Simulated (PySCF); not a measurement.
Gas-phase reaction: 2 SiH₄ + SiO → H₃SiOH + 2 SiH₂

Computed with PySCF and rigid-rotor harmonic-oscillator thermochemistry at 1 bar. † marks an energy on the PBE0/def2-TZVP geometry and frequencies; other levels use their own. 6-31G* has spherical d functions here. All species are closed-shell singlets. B3LYP is the form with VWN-RPA correlation. H₃SiOH: computed as isolated molecules; such fragments, hydroxides, amides, oligomers or adducts are transient or little studied in the gas.

B3LYP/6-31G* gives ΔH°(298 K) = 303 kJ.

### Question
What do PBE0/def2-QZVP†, PBE0/def2-TZVP, PBE/def2-SVP give?

### Answer
PBE0/def2-QZVP†: 282 kJ; PBE0/def2-TZVP: 285 kJ; PBE/def2-SVP: 300 kJ. For scale, ΔH°(298 K) is 303 kJ at this level, 285 kJ at ωB97M-V/def2-TZVP†, and runs from 249 to 322 kJ over the 20 levels computed († marks an energy on the PBE0/def2-TZVP geometry).
